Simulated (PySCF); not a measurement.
Gas-phase reaction: In₂O + 3 H₂O ⇌ 2 InH + 4 OH

Energies from PySCF, thermal terms from the rigid-rotor harmonic-oscillator model, ideal gas at 1 bar. † marks an energy on the PBE0/def2-TZVP geometry and frequencies; other levels use their own. MP2 freezes the core. Open shells (unrestricted): OH (multiplicity 2, electronic degeneracy 4); the rest are closed-shell singlets. Spin-orbit splitting is ignored; it lowers the true energy and changes the entropy of OH. In: scalar-relativistic def2 core potential, no spin-orbit coupling. InH: computed as isolated molecules; such fragments, hydroxides, amides, oligomers or adducts are transient or little studied in the gas. MP2 isn't extrapolated to the basis-set limit; its ΔH°(298 K) is 1321.2 kJ in def2-SVP and 1416.0 kJ in def2-TZVPP. The harmonic model lacks anharmonicity and excited electronic states, which grow with temperature; levels with a mode under 35 cm⁻¹ are left out. Soft modes under 120 cm⁻¹ make the harmonic entropy rough for In₂O.

```tsv
level	ΔE electronic, kJ	ΔH°(298 K), kJ	ΔS°(298 K), J/K	ΔG°(2500 K), kJ
BLYP/def2-TZVP†	1327	1266	280	531
M06-2X/def2-TZVP†	1365	1304	280	569
MP2/def2-TZVPP†	1477	1416	280	681
PBE/def2-TZVP†	1380	1319	280	584
PBE0/def2-SVP†	1292	1231	280	496
PBE0/def2-TZVP	1310	1250	280	514
r2SCAN/def2-TZVP†	1321	1260	280	524
LDA/def2-TZVP†	1608	1547	280	812
ωB97M-V/def2-TZVP†	1336	1276	280	540
ωB97X-V/def2-TZVP†	1325	1264	280	529
```
ΔH° is lowest at PBE0/def2-SVP† and highest at LDA/def2-TZVP†. No reference value is set beside these.
